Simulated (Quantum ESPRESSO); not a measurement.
```yaml
crystal:
  lattice:
    - [0.00000, 4.86967, 4.72503]
    - [4.86967, 0.00000, 4.72503]
    - [4.86967, 4.86967, 0.00000]
  atoms:
    - { symbol: K, position: [0.50000, 0.50000, 0.50000] }
    - { symbol: Cs, position: [0.75000, 0.75000, 0.75000] }
    - { symbol: Cs, position: [0.25000, 0.25000, 0.25000] }
    - { symbol: Sb, position: [0.00000, 0.00000, 0.00000] }
    - { symbol: F, position: [0.77125, 0.22875, 0.22875] }
    - { symbol: F, position: [0.22875, 0.77125, 0.77125] }
    - { symbol: F, position: [0.22875, 0.77125, 0.22875] }
    - { symbol: F, position: [0.77125, 0.22875, 0.77125] }
    - { symbol: F, position: [0.23233, 0.23233, 0.76767] }
    - { symbol: F, position: [0.76767, 0.76767, 0.23233] }
```
The cell was made here from a computed Materials Project entry: strained by -2 % along the cube axis and by +1 % across it, atoms relaxed (PBE without dispersion, pw.x of a modified build of Quantum ESPRESSO, symmetry kept). The parent is Cs2KSbF6 in Fm-3m; whether this form has been observed was not checked. Stability against distortions was not tested.

A lattice sum over point charges, one formal value an element (Cs +1, K +1, Sb +3, F -1), with no Sternheimer factor, costs far less than a self-consistent run. Taken along the main axis of each site's self-consistent tensor, it gives:

```tsv
site	V along that axis, point charges (a.u.)
K (atom 1)	-0.004
Sb (atom 4)	-0.003
F1 (atoms 5, 6, 7, 8)	0.068
F2 (atoms 9, 10)	0.075
```

Task: How do the values of a PBE PAW density (pw.x of Quantum ESPRESSO, JTH datasets) with the all-electron reconstruction of Petrilli and co-workers compare?

Result: 
```tsv
site	Vzz, PAW (a.u.)	PAW over point charges
K	-0.124	29
Sb	-0.167	–
F1	0.517	7.6
F2	0.483	6.5
```
  Cores are frozen. Against all-electron runs on small test molecules, this scheme's |Vzz| missed by +10 % on K, −6 to +4 % (−29 % in KF) on F. Sb had no test against all-electron runs. Spin–orbit coupling is left out, a limit on Sb.
